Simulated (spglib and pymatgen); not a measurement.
# Ge(SbTe₂)₂: a form to analyse

This cell was written in a non-standard basis with a shifted origin.

```yaml
crystal:
  lattice:
    - [5.82921, 20.01606, 18.54948]
    - [4.98264, 9.96506, 8.67122]
    - [2.14756, 12.35838, 6.47902]
  atoms:
    - { symbol: Ge, position: [0.57486, 0.69966, 0.80351] }
    - { symbol: Sb, position: [0.71879, 0.69966, 0.94744] }
    - { symbol: Sb, position: [0.14733, 0.69966, 0.37598] }
    - { symbol: Te, position: [0.43395, 0.69966, 0.66260] }
    - { symbol: Te, position: [0.27555, 0.69966, 0.50420] }
    - { symbol: Te, position: [0.85559, 0.69966, 0.08424] }
    - { symbol: Te, position: [0.01115, 0.69966, 0.23980] }
```

Q: Reduce this cell to its standard setting and name the space group.

A: Trigonal, point group 3m, Pearson symbol hR7; the primitive cell holds 7 atoms. Sites, in one of the equivalent choices of origin:

Space group R3m, hexagonal axes (No. 160); a = b = 4.3095 Å, c = 41.6912 Å, α = β = 90.00°, γ = 120.00°

| atom | site | symmetry | x | y | z |
|---|---|---|---|---|---|
| Ge | 3a | 3m | 0.0000 | 0.0000 | 0.5705 |
| Sb | 3a | 3m | 0.0000 | 0.0000 | 0.4265 |
| Sb | 3a | 3m | 0.0000 | 0.0000 | 0.9980 |
| Te | 3a | 3m | 0.0000 | 0.0000 | 0.8698 |
| Te | 3a | 3m | 0.0000 | 0.0000 | 0.1342 |
| Te | 3a | 3m | 0.0000 | 0.0000 | 0.7114 |
| Te | 3a | 3m | 0.0000 | 0.0000 | 0.2897 |

Structure: Materials Project mp-1224350, relaxed with DFT. By spglib and pymatgen, symprec 0.01 Å.
